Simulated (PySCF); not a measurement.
Gas-phase reaction: SiCl₄ + O ⇌ SiOCl₂ + 2 Cl

Method: PySCF energies plus ideal-gas RRHO corrections (1 bar). † marks an energy on the PBE0/def2-TZVP geometry and frequencies; other levels use their own. MP2 and CCSD(T) freeze the core. 6-31G* has spherical d functions here. Open shells (unrestricted): O (multiplicity 3), Cl (multiplicity 2); the rest are closed-shell singlets. Spin-orbit splitting is ignored; it lowers the true energy and changes the entropy of O, Cl. B3LYP is the form with VWN-RPA correlation. SiOCl₂: computed as isolated molecules; such fragments, hydroxides, amides, oligomers or adducts are transient or little studied in the gas. MP2 isn't extrapolated to the basis-set limit. CCSD(T) isn't extrapolated to the basis-set limit.

```csv
level,"ΔH°(298 K), kJ"
B3LYP/def2-TZVP†,?
BLYP/def2-TZVP†,125
CCSD(T)/def2-SVP†,203
HF/6-31G*,277
MP2/def2-TZVPP†,?
PBE/def2-SVP,?
PBE/def2-TZVP†,171
PBE0/def2-QZVP†,?
PBE0/def2-TZVP,215
LDA/def2-TZVP†,188
```

Problem. What belongs in the gaps?

Solution. 
- B3LYP/def2-TZVP†, ΔH°(298 K), kJ: 165
- MP2/def2-TZVPP†, ΔH°(298 K), kJ: 194
- PBE/def2-SVP, ΔH°(298 K), kJ: 186
- PBE0/def2-QZVP†, ΔH°(298 K), kJ: 211
